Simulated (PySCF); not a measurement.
Computed with ωB97X-D3(BJ)/def2-TZVP // PBE0-D3(BJ)/def2-TZVP in PySCF 2.14.0. Isolated molecules, 0 K electronic values unless said otherwise. One relaxed conformer stands for a flexible species; it need not be the lowest. Excitations are Tamm–Dancoff values on a coarser integration grid. The basis has no diffuse functions, so Rydberg states are missing or too high.

Reference species (SMILES): `CC(O)C` (C–C–O–H torsion 53°) (neutral, multiplicity 1).

```
Quantity                 Value
-------------------  ---------
T1 excitation (TDA)    7.20 eV
HOMO                 -10.34 eV
```

Changed species: `CCOC` (C–C–O–C torsion 72°).

Task: Give the shifts of the T1 excitation (TDA) and HOMO.

Result: the T1 excitation (TDA) rises by 0.58 eV, to 7.78 eV; the HOMO rises by 0.47 eV, to -9.87 eV.
